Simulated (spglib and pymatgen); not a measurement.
Input:

```xyz
12
Lattice="5.9353 0.0000 0.0000 0.0000 3.4541 0.0000 0.0000 0.0000 6.6335" Properties=species:S:1:pos:R:3 pbc="T T T"
Mn     0.1597     2.5906     2.1991
Mn     5.7757     0.8635     4.4344
Mn     2.8080     0.8635     5.5158
Mn     3.1273     2.5906     1.1177
Co     2.1298     0.8635     2.8802
Co     3.8055     2.5906     3.7533
Co     0.8378     2.5906     6.1969
Co     5.0975     0.8635     0.4365
P      4.3399     0.8635     2.4866
P      1.5955     2.5906     4.1468
P      4.5631     2.5906     5.8034
P      1.3722     0.8635     0.8301
```

Question: Determine the space group and list the independent atoms.

Answer: Orthorhombic, point group mmm, Pearson symbol oP12; the primitive cell holds 12 atoms. Sites, in one of the equivalent choices of origin:

Space group Pnma (No. 62); a = 5.9353 Å, b = 3.4541 Å, c = 6.6335 Å, α = β = γ = 90.00°

| atom | site | symmetry | x | y | z |
|---|---|---|---|---|---|
| Mn | 4c | .m. | 0.0269 | 0.7500 | 0.3315 |
| Co | 4c | .m. | 0.3588 | 0.2500 | 0.4342 |
| P | 4c | .m. | 0.2312 | 0.2500 | 0.1251 |

Coordinates from mp-20249 of the Materials Project (computed, not measured). (spglib and pymatgen; tolerance 0.01 Å.)
